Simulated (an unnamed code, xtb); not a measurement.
Spectroscopic constants of CuGe, multiplicity 2 (lowest of 2S+1 = 2, 4 at PBE0/def2-TZVPP; our sources give no spin for the ground state, which may be another). No spin–orbit coupling. Cu is treated without relativity. Ge is treated without relativity.

Seven points along R, fitted to fifth degree in 1/R; most abundant isotopes. In def2 and cc sets the state is the lowest found near the PBE0 minimum, followed along R.

Correlated levels freeze the inner cores; with def2 sets outer-core shells near the valence are correlated too.

Programs: unnamed code; xtb for the GFN methods.  The GFN methods have no spin term and hold the electronic entropy of 300 K.

```csv
level,r_e (Å),ω_e (cm⁻¹),ω_e x_e (cm⁻¹),dipole (D)
GFN2-xTB,2.337,209,0.55,-
SVWN5/def2-TZVPP,2.224,279,0.93,0.51
B97M-V/def2-TZVPP,2.302,247,0.83,0.66
PBE0/def2-TZVPP,2.313,243,0.81,1.28
BHLYP/def2-TZVPP,2.365,___,0.67,1.61
CAM-B3LYP/def2-TZVPP,2.307,245,0.77,1.29
wB97M-V/def2-TZVPP,2.312,246,0.73,1.62
B2PLYP/def2-TZVPP,___,___,0.85,-
```

Q: What belongs in the gaps?

A: 
- B2PLYP/def2-TZVPP, r_e (Å): 2.292
- B2PLYP/def2-TZVPP, ω_e (cm⁻¹): 251
- BHLYP/def2-TZVPP, ω_e (cm⁻¹): 224
